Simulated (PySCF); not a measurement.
Gas-phase reaction: SnF₄ + 2 Cl₂ → SnCl₄ + 4 F

Method: PySCF energies plus ideal-gas RRHO corrections (1 bar). † marks an energy on the PBE0/def2-TZVP geometry and frequencies. CCSD(T) freezes the core. Open shells (unrestricted): F (multiplicity 2); the rest are closed-shell singlets. Spin-orbit splitting is ignored; it lowers the true energy and changes the entropy of F. Sn: scalar-relativistic def2 core potential, no spin-orbit coupling. CCSD(T) isn't extrapolated to the basis-set limit.

```json
[
 {"level": "CCSD(T)/def2-SVP†", "ΔH°(298 K), kJ": "[?]"},
 {"level": "CCSD(T)/def2-TZVPP†", "ΔH°(298 K), kJ": "[?]"},
 {"level": "M06-2X/def2-TZVP†", "ΔH°(298 K), kJ": "885"},
 {"level": "PBE/def2-TZVP†", "ΔH°(298 K), kJ": "984"},
 {"level": "PBE0/def2-SVP†", "ΔH°(298 K), kJ": "[?]"},
 {"level": "r2SCAN/def2-TZVP†", "ΔH°(298 K), kJ": "877"},
 {"level": "ωB97M-V/def2-TZVP†", "ΔH°(298 K), kJ": "879"}
]
```

**Question.** What belongs in the gaps?

**Answer.** 
- CCSD(T)/def2-SVP†, ΔH°(298 K), kJ: 715
- CCSD(T)/def2-TZVPP†, ΔH°(298 K), kJ: 838
- PBE0/def2-SVP†, ΔH°(298 K), kJ: 755
